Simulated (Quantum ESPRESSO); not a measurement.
Field gradients of Cs₂KYCl₆ from PBE PAW (JTH datasets; density from pw.x of a modified build of Quantum ESPRESSO, gradients reconstructed from it by a script), 25 Ha, k-mesh 4×4×4 through Γ:

```
Cs2KYCl6
1.0
    0.00000     5.67746     5.67746
    5.67746     0.00000     5.67746
    5.67746     5.67746     0.00000
K Cs Y Cl
1 2 1 6
Cartesian
  5.67746   5.67746   5.67746
  8.51620   8.51620   8.51620
  2.83873   2.83873   2.83873
  0.00000   0.00000   0.00000
  2.64479   5.67746   5.67747
  8.71014   5.67746   5.67746
  5.67746   2.64479   5.67746
  5.67746   8.71014   5.67746
  5.67746   5.67746   2.64479
  5.67746   5.67746   8.71014
```
The geometry is a computed Materials Project entry, not a measured one. It is Cs2KYCl6 in Fm-3m; whether this form has been observed was not checked. Stability against distortions was not tested. The run has no spin polarisation.

Vzz is the sum of three terms, each taken along its main axis: the smooth valence density, the ions (nucleus and frozen core) with the augmentation charges of all other spheres, and the all-electron minus smooth density in the atom's own sphere. The split hangs on the datasets.  Cores are frozen. Against all-electron runs on small test molecules, this scheme's |Vzz| missed by −3 to −9 % on Cl.

```tsv
site	smooth valence density	ions and other spheres	own sphere	Vzz (a.u.)
Cl (atoms 5, 6, 7, 8, 9, 10)	-0.235	0.252	[?]	[?]
```

### Question
Some entries are withheld; supply them.

### Answer

- Cl (atoms 5, 6, 7, 8, 9, 10), own sphere: 0.318
- Cl (atoms 5, 6, 7, 8, 9, 10), Vzz (a.u.): 0.335
